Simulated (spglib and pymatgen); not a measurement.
A powder of K₄CdP₂ is trigonal.

Simulated powder pattern, Cu Kα, λ = 1.54184 Å (kinematic, ideal powder, no thermal factors, no anomalous dispersion; the 18 strongest lines at most, above 1 %, up to 2θ = 90°):

| 2θ (°) | I/Imax (%) |
|---|---|
| 9.79 | 30 |
| 18.32 | 53 |
| 19.18 | 24 |
| 24.43 | 78 |
| 31.48 | 100 |
| 32.08 | 9.5 |
| 33.04 | 11 |
| 36.66 | 8.8 |
| 37.90 | 47 |
| 40.24 | 20 |
| 47.36 | 9.4 |
| 50.07 | 20 |
| 51.96 | 17 |
| 56.05 | 17 |
| 60.35 | 21 |
| 60.75 | 9.8 |
| 65.71 | 10.0 |
| 78.44 | 9.6 |

**Question.** Assign Miller indices and find the cell.

**Answer.** Centring R, a = b = 5.6842 Å, c = 27.0956 Å, α = β = 90.00°, γ = 120.00°. Lines: 9.79° (0003), 18.32° (1 0 -1 1), 19.18° (0 1 -1 2), 24.43° (0 1 -1 5), 31.48° (1 1 -2 0), 32.08° (0 1 -1 8), 33.04° (1 1 -2 3), 36.66° (0 2 -2 1), 37.90° (1 0 -1 10), 40.24° (2 0 -2 5), 47.36° (1 0 -1 13), 50.07° (0 2 -2 10), 51.96° (1 2 -3 5), 56.05° (3 0 -3 0), 60.35° (2 1 -3 10), 60.75° (1 1 -2 15), 65.71° (2 2 -4 0), 78.44° (1 3 -4 10). The structure behind the pattern has space group R-3m, hexagonal axes (No. 166); the lines alone need not fix it.

Coordinates from mp-28302 of the Materials Project (computed, not measured). Worked out with spglib and pymatgen to 0.01 Å.
